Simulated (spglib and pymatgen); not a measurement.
```
CELL_PARAMETERS angstrom
     10.67819     0.00000     0.00000
      0.00000     9.54321     0.00000
      0.00000     0.00000     8.66887
ATOMIC_POSITIONS crystal
  Rb 0.00000 0.03560 0.87520
  Rb 0.50000 0.96440 0.37520
  Rb 0.28590 0.83450 0.70640
  Rb 0.21410 0.16550 0.20640
  Rb 0.71410 0.83450 0.70640
  Rb 0.78590 0.16550 0.20640
  Rb 0.00000 0.89720 0.39410
  Rb 0.50000 0.10280 0.89410
  Rb 0.70980 0.46950 0.87480
  Rb 0.79020 0.53050 0.37480
  Rb 0.29020 0.46950 0.87480
  Rb 0.20980 0.53050 0.37480
  Rb 0.00000 0.34030 0.66380
  Rb 0.50000 0.65970 0.16380
  Nb 0.00000 0.67440 0.99890
  Nb 0.50000 0.32560 0.49890
  As 0.00000 0.68440 0.71060
  As 0.50000 0.31560 0.21060
  As 0.00000 0.41900 0.07380
  As 0.50000 0.58100 0.57380
  As 0.80410 0.80260 0.09110
  As 0.69590 0.19740 0.59110
  As 0.19590 0.80260 0.09110
  As 0.30410 0.19740 0.59110
```

Write the same structure as an XYZ file.


```xyz
24
Lattice="10.6782 0.0000 0.0000 0.0000 9.5432 0.0000 0.0000 0.0000 8.6689" Properties=species:S:1:pos:R:3 pbc="T T T"
Rb     0.0000     0.3397     7.5870
Rb     5.3391     9.2035     3.2526
Rb     3.0529     7.9638     6.1237
Rb     2.2862     1.5794     1.7893
Rb     7.6253     7.9638     6.1237
Rb     8.3920     1.5794     1.7893
Rb     0.0000     8.5622     3.4164
Rb     5.3391     0.9810     7.7508
Rb     7.5794     4.4805     7.5835
Rb     8.4379     5.0627     3.2491
Rb     3.0988     4.4805     7.5835
Rb     2.2403     5.0627     3.2491
Rb     0.0000     3.2476     5.7544
Rb     5.3391     6.2957     1.4200
Nb     0.0000     6.4359     8.6593
Nb     5.3391     3.1073     4.3249
As     0.0000     6.5314     6.1601
As     5.3391     3.0118     1.8257
As     0.0000     3.9986     0.6398
As     5.3391     5.5446     4.9742
As     8.5863     7.6594     0.7897
As     7.4310     1.8838     5.1242
As     2.0919     7.6594     0.7897
As     3.2472     1.8838     5.1242
```

Structure: Materials Project mp-18440, relaxed with DFT. By spglib and pymatgen, symprec 0.01 Å.
